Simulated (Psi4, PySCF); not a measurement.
F₃Si, charge +1, singlet, at a GFN2-xTB geometry (a state made from the parent by changing its charge). Base run: PySCF with HF/6-31G*, TDA.

The PySCF input:
```python
from pyscf import gto, scf, tdscf

mol = gto.Mole()
mol.atom = '''
    F     1.53116293   -0.01509134    0.05841635
    Si    0.00000000   -0.00000000   -0.00000000
    F    -0.75429225    1.33373056    0.01749595
    F    -0.77687067   -1.31863923   -0.07591231
'''
mol.basis = '6-31g*'
mol.charge = 1
mol.verbose = 3
mol.build()

mf = scf.RHF(mol)
mf.kernel()
td = mf.TDA()
td.nstates = 5
td.kernel()
td.analyze()
```

Programs used: Psi4, PySCF; a row that names a program was run with it.

The base run was repeated with changes; each row names its change, and settings that it needs were set with it.

```
change                           first excitation (eV)  oscillator strength of the first  second (eV)
-------------------------------  ---------------------  --------------------------------  -----------
base                                             11.40                             0.000        11.88
functional = pbe                            (withheld)                             0.000   (withheld)
functional = lc_wpbe                              8.91                             0.000         9.54
functional = m062x                                9.00                             0.000         9.57
response = full linear response                  11.32                             0.000        11.81
code = psi4                                      11.40                             0.000        11.88
nstates = 15                                     11.40                             0.000        11.88
functional = blyp                                 7.33                             0.000         7.96
basis = def2-SVP                            (withheld)                             0.000   (withheld)
functional = bhandhlyp                      (withheld)                             0.000   (withheld)
conv_tol = 1e-3                                  11.40                             0.000        11.88
```

**Question.** Complete the blanks.

**Answer.** 
- functional = pbe, first excitation (eV): 7.41
- functional = pbe, second (eV): 8.05
- basis = def2-SVP, first excitation (eV): 11.53
- basis = def2-SVP, second (eV): 12.02
- functional = bhandhlyp, first excitation (eV): 9.41
- functional = bhandhlyp, second (eV): 9.97

An iterative solver can miss low states, so a row lists the states that it found.
